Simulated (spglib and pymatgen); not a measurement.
Simulated powder pattern, Cu Kα, λ = 1.54184 Å (kinematic, ideal powder, no thermal factors, no anomalous dispersion; the 14 strongest lines at most, above 1 %, up to 2θ = 90°):

| 2θ (°) | I/Imax (%) |
|---|---|
| 21.51 | 37 |
| 22.09 | 27 |
| 22.75 | 75 |
| 23.03 | 43 |
| 28.11 | 39 |
| 29.20 | 17 |
| 29.64 | 100 |
| 31.85 | 15 |
| 34.07 | 68 |
| 36.23 | 21 |
| 42.84 | 23 |
| 46.67 | 25 |
| 47.99 | 18 |
| 49.00 | 20 |

Task: Which structure gives this pattern?
A. K2CoP4H8O16, P-1 (No. 2), a = 6.8006 Å, b = 7.3125 Å, c = 7.4696 Å, α = 80.11°, β = 72.53°, γ = 83.34°
B. KCoPH2O5, Pm (No. 6), a = 9.6519 Å, b = 5.6496 Å, c = 9.6565 Å, α = γ = 90.00°, β = 119.55°
C. BaCo2P2H2O9, C2 (No. 5), a = 9.3199 Å, b = 4.9594 Å, c = 8.4322 Å, α = γ = 90.00°, β = 91.78°
D. Co2P2H4PbO10, P2₁/m (No. 11), a = 7.5739 Å, b = 6.3790 Å, c = 9.0429 Å, α = γ = 90.00°, β = 114.39°

Result: C, BaCo2P2H2O9, C2 (No. 5), a = 9.3199 Å, b = 4.9594 Å, c = 8.4322 Å, α = γ = 90.00°, β = 91.78°

Other candidates: KCoPH2O5, DFT-relaxed, Materials Project mp-643954; K2CoP4H8O16, DFT-relaxed, Materials Project mp-1195899; Co2P2H4PbO10, DFT-relaxed, Materials Project mp-1201187.

Structure: Materials Project mp-644003, relaxed with DFT. (spglib and pymatgen; tolerance 0.01 Å.)
